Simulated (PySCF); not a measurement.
Gas-phase reaction: Al2H6 + C4H8 (cis-2-butene) = 2 AlH(CH3)2

Energies from PySCF, thermal terms from the rigid-rotor harmonic-oscillator model, ideal gas at 1 bar. † marks an energy on the PBE0/def2-TZVP geometry and frequencies; other levels use their own. MP2 freezes the core. 6-31G* has spherical d functions here. All species are closed-shell singlets. B3LYP is the form with VWN-RPA correlation. Al2H6, AlH(CH3)2: computed as isolated molecules; such fragments, hydroxides, amides, oligomers or adducts are transient or little studied in the gas. MP2 isn't extrapolated to the basis-set limit.

M06-2X/def2-TZVP† gives ΔH°(298 K) = -121 kJ.

### Question
What do MP2/def2-SVP†, LDA/def2-TZVP†, B3LYP/6-31G* give?

### Answer
MP2/def2-SVP†: -83 kJ; LDA/def2-TZVP†: -89 kJ; B3LYP/6-31G*: -89 kJ. For scale, ΔH°(298 K) is -121 kJ at this level, -110 kJ at ωB97M-V/def2-TZVP†, and runs from -121 to -62 kJ over the 18 levels computed.
